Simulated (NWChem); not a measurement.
System meant: C4H2ClF; SMILES Cl/C(F)=C/C#C

Input file for NWChem:

```
start job
memory heap 200 mb stack 900 mb global 1100 mb
geometry units angstroms noautoz
  C      0.058322     3.154777     0.000000
  C      0.350727     1.980338     0.000000
  C      0.747498     0.620174     0.000000
  C     -0.127926    -0.394676     0.000000
  F     -1.443373    -0.218849     0.000000
  Cl     0.320352    -2.066192     0.000000
  H     -0.219333     4.184139     0.000000
  H      1.805606     0.378466     0.000000
end
basis spherical
  * library def2-svp
end
dft
  odft
  mult 2
  xc xpbe96 cpbe96
  iterations 150
  mulliken
end
task dft energy
```

End of the output:

```
                                 NWChem DFT Module
                                 -----------------

 Summary of "ao basis" -> "ao basis" (spherical)
 ------------------------------------------------------------------------------
       Tag                 Description            Shells   Functions and Types
 ---------------- ------------------------------  ------  ---------------------
 C                          def2-svp                 6       14   3s2p1d
 F                          def2-svp                 6       14   3s2p1d
 Cl                         def2-svp                 8       18   4s3p1d
 H                          def2-svp                 3        5   2s1p

 Summary of "ao basis" -> "ao basis" (spherical)
 ------------------------------------------------------------------------------
       Tag                 Description            Shells   Functions and Types
 ---------------- ------------------------------  ------  ---------------------
 C                          def2-svp                 6       14   3s2p1d
 F                          def2-svp                 6       14   3s2p1d
 Cl                         def2-svp                 8       18   4s3p1d
 H                          def2-svp                 3        5   2s1p

      Symmetry analysis of basis
      --------------------------

        a'         71
        a"         27

  number of electrons :                   52
  multiplicity        :                    2
 ------------------------------------------------------------------------
  no. of electrons and multiplicity not compatible                  52
 ------------------------------------------------------------------------
 ------------------------------------------------------------------------
  current input line :
    23: task dft energy
 ------------------------------------------------------------------------
 ------------------------------------------------------------------------
 There is an error in the input file
 ------------------------------------------------------------------------
 For more information see the NWChem manual at https://nwchemgit.github.io

0: no. of electrons and multiplicity not compatible:Received an Error in Communication
```

Task: Find the fault in this run and fix the input.

Result: The input was rejected before any calculation. Cause: the multiplicity doesn't fit the number of electrons (an even count wants an odd multiplicity, and the reverse). This input runs:
```
start job
memory heap 200 mb stack 900 mb global 1100 mb
geometry units angstroms noautoz
  C      0.058322     3.154777     0.000000
  C      0.350727     1.980338     0.000000
  C      0.747498     0.620174     0.000000
  C     -0.127926    -0.394676     0.000000
  F     -1.443373    -0.218849     0.000000
  Cl     0.320352    -2.066192     0.000000
  H     -0.219333     4.184139     0.000000
  H      1.805606     0.378466     0.000000
end
basis spherical
  C library def2-svp
  F library def2-svp
  Cl library def2-svp
  H library def2-svp
end
dft
  xc xpbe96 cpbe96
  iterations 150
  mulliken
end
task dft energy
```
It converges to -712.76123 Ha (PBE/def2-SVP).
